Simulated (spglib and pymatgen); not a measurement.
```
CELL_PARAMETERS angstrom
      3.82163     0.00000     0.00000
      0.00000     3.82163     0.00000
      0.00000     0.00000     8.71515
ATOMIC_POSITIONS crystal
  Zr 0.50000 0.00000 0.24941
  Zr 0.00000 0.50000 0.75059
  Ge 0.50000 0.50000 0.00000
  Ge 0.00000 0.00000 0.00000
  Sb 0.50000 0.00000 0.61167
  Sb 0.00000 0.50000 0.38833
```

Q: Compute the reciprocal basis b1, b2, b3 (a_i·b_j = 2π δ_ij).

A: rows in 1/Å:
```
1.6441  0.0000  0.0000
0.0000  1.6441  0.0000
0.0000  0.0000  0.7209
```

Zone volume 1.949 Å⁻³.

Q: Reduce the Γ-centred 6×6×3 Monkhorst–Pack mesh by symmetry and time reversal: how many points are left?

A: 20 of 108.

Structure: Materials Project mp-9463, relaxed with DFT. By spglib and pymatgen, symprec 0.01 Å.
